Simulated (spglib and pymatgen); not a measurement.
# Nd$_{2}$Te$_{4}$O$_{11}$: one structure

Space group C2/c (No. 15); a = 12.648 Å, b = 5.238 Å, c = 16.346 Å, α = γ = 90.00°, β = 105.60°

```csv
atom,site,symmetry,x,y,z
Nd,8f,1,0.1180,0.7455,0.0373
Te,8f,1,0.1197,0.2747,0.2014
Te,8f,1,0.3696,0.2199,0.1280
O,4e,2,0.0000,0.1492,0.2500
O,8f,1,0.1468,0.0521,0.6713
O,8f,1,0.0252,0.4062,0.1001
O,8f,1,0.4275,0.3795,0.0471
O,8f,1,0.2487,0.4325,0.1282
O,8f,1,0.2924,0.0384,0.5570
```

Question: With the formal charges Nd +3, Te +4, O -2, give the electrostatic site potentials and the Ewald energy per formula unit.

Answer: Ewald energy -643.13 eV per Nd2Te4O11 (-62053 kJ/mol). Potentials: Nd (8f) -35.46 V, Te (8f at 0.120, 0.275, 0.201) -36.43 V, Te (8f at 0.370, 0.220, 0.128) -39.37 V, O (4e) 28.63 V, O (8f at 0.147, 0.052, 0.671) 23.86 V, O (8f at 0.025, 0.406, 0.100) 20.87 V, O (8f at 0.428, 0.380, 0.047) 17.36 V, O (8f at 0.249, 0.433, 0.128) 22.16 V, O (8f at 0.292, 0.038, 0.557) 18.22 V (zero of potential: the cell average). This is the point-charge term alone, without repulsion, polarisation or covalency.

The structure is the DFT-relaxed one (GGA, GGA+U or r2SCAN) of Materials Project entry mp-5121. Analysis: spglib and pymatgen, 0.01 Å.
